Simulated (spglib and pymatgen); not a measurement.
Space group Fm-3m (No. 225); a = b = c = 9.2296 Å, α = β = γ = 90.00°

```tsv
atom	site	symmetry	x	y	z
K	4a	m-3m	0.0000	0.0000	0.0000
Cs	8c	-43m	0.2500	0.2500	0.2500
V	4b	m-3m	0.5000	0.5000	0.5000
F	24e	4m.m	0.0000	0.0000	0.2843
```

Question: Generate every atomic position in the conventional cell.

Answer: 40 atoms, in fractional coordinates:

| atom | x | y | z |
|---|---|---|---|
| K | 0.0000 | 0.0000 | 0.0000 |
| K | 0.0000 | 0.5000 | 0.5000 |
| K | 0.5000 | 0.0000 | 0.5000 |
| K | 0.5000 | 0.5000 | 0.0000 |
| Cs | 0.2500 | 0.2500 | 0.2500 |
| Cs | 0.2500 | 0.2500 | 0.7500 |
| Cs | 0.2500 | 0.7500 | 0.2500 |
| Cs | 0.2500 | 0.7500 | 0.7500 |
| Cs | 0.7500 | 0.2500 | 0.2500 |
| Cs | 0.7500 | 0.2500 | 0.7500 |
| Cs | 0.7500 | 0.7500 | 0.2500 |
| Cs | 0.7500 | 0.7500 | 0.7500 |
| V | 0.0000 | 0.0000 | 0.5000 |
| V | 0.0000 | 0.5000 | 0.0000 |
| V | 0.5000 | 0.0000 | 0.0000 |
| V | 0.5000 | 0.5000 | 0.5000 |
| F | 0.0000 | 0.0000 | 0.2843 |
| F | 0.0000 | 0.0000 | 0.7157 |
| F | 0.0000 | 0.2157 | 0.5000 |
| F | 0.0000 | 0.2843 | 0.0000 |
| F | 0.0000 | 0.5000 | 0.2157 |
| F | 0.0000 | 0.5000 | 0.7843 |
| F | 0.0000 | 0.7157 | 0.0000 |
| F | 0.0000 | 0.7843 | 0.5000 |
| F | 0.2157 | 0.0000 | 0.5000 |
| F | 0.2157 | 0.5000 | 0.0000 |
| F | 0.2843 | 0.0000 | 0.0000 |
| F | 0.2843 | 0.5000 | 0.5000 |
| F | 0.5000 | 0.0000 | 0.2157 |
| F | 0.5000 | 0.0000 | 0.7843 |
| F | 0.5000 | 0.2157 | 0.0000 |
| F | 0.5000 | 0.2843 | 0.5000 |
| F | 0.5000 | 0.5000 | 0.2843 |
| F | 0.5000 | 0.5000 | 0.7157 |
| F | 0.5000 | 0.7157 | 0.5000 |
| F | 0.5000 | 0.7843 | 0.0000 |
| F | 0.7157 | 0.0000 | 0.0000 |
| F | 0.7157 | 0.5000 | 0.5000 |
| F | 0.7843 | 0.0000 | 0.5000 |
| F | 0.7843 | 0.5000 | 0.0000 |

Coordinates from mp-558895 of the Materials Project (computed, not measured). Worked out with spglib and pymatgen to 0.01 Å.
